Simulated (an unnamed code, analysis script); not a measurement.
## EuO: magnetic anisotropy by several levels: cost of one run

unnamed code; unnamed-code DFT, two collinear spin channels, from typed moments; PBE+U, PAW default. The cell holds 4 atoms.

File input.yaml:

```yaml
crystal:
  lattice:
    - [0.0, 2.57195, 2.57195]
    - [2.57195, 0.0, 2.57195]
    - [5.1439, 5.1439, 0.0]
  atoms:
    - { symbol: Eu, position: [0.0, 0.0, 0.0], spin: 7.0 }
    - { symbol: Eu, position: [0.0, 0.0, 0.5], spin: -7.0 }
    - { symbol: O, position: [0.5, 0.5, 0.25] }
    - { symbol: O, position: [0.5, 0.5, 0.75] }
magnetization:
  spin_polarized: true
kpoints:
  mp_grid: { grid: [10, 10, 5] }
hamiltonian:
  xc: pbe
  hubbard: { sites: [{ species: Eu, l: f, u_eff: 6.0 }] }
scf:
  occupations: { method: fermi_dirac, width: 0.05 }
  max_iter: 120
  convergence: { dr2_threshold: 1.0e-08 }
```

On the command line:

```console
$ dft run input.yaml --threads 1 --pin off --max-ram 4096MiB --backend cpu --events-out ev --progress --plain --runs-dir out
```

The cutoff in use is 420 eV. For reference, a run of the same kind (2 atoms, 47 k-points, 22 bands, 645 plane waves and two spins; 13 SCF cycles) took 12 s and 0.4 GiB on the same hardware.

**Question.** How long does this run take on 1 thread of Arm Neoverse V1, shared host, and how much memory does it need?

A cutoff of 420 eV is a sphere of radius 10.5 Å⁻¹, so a cell of 68 Å³ holds about V·G³/6π² = 1,330 plane waves. Symmetry cuts the 10×10×5 mesh from 500 to 58 points. The run has 58 k-points, 39 bands, 1,297 plane waves and two spins. Taking the work of a cycle as k-points × spins × bands × plane waves, that is 4.4 times the reference, or 51 s at the reference's 13 cycles. The run needed 14 SCF cycles, which makes it about 55 s. One copy of the wavefunctions takes 0.087 GiB at 16 bytes a coefficient, against 0.02 GiB in the reference; grids, projectors and work arrays come on top. Measured: about 48 s, with a peak of 0.58 GiB. The estimate holds within 25 %.

[Logs and program files are shortened in this print: banners, set-up blocks, solver, clock and traceback lines can be left out without a mark of their own.]

[Logs are printed without paths, hosts, clocks, repeated set-up lines and the standing remarks that a program may print on its own settings, such as how far it seeks lower states.]

[Hosts, paths, dates, database ids (printed as entryN), source tags and the programs' standing remarks are cut or masked in the printed files.]
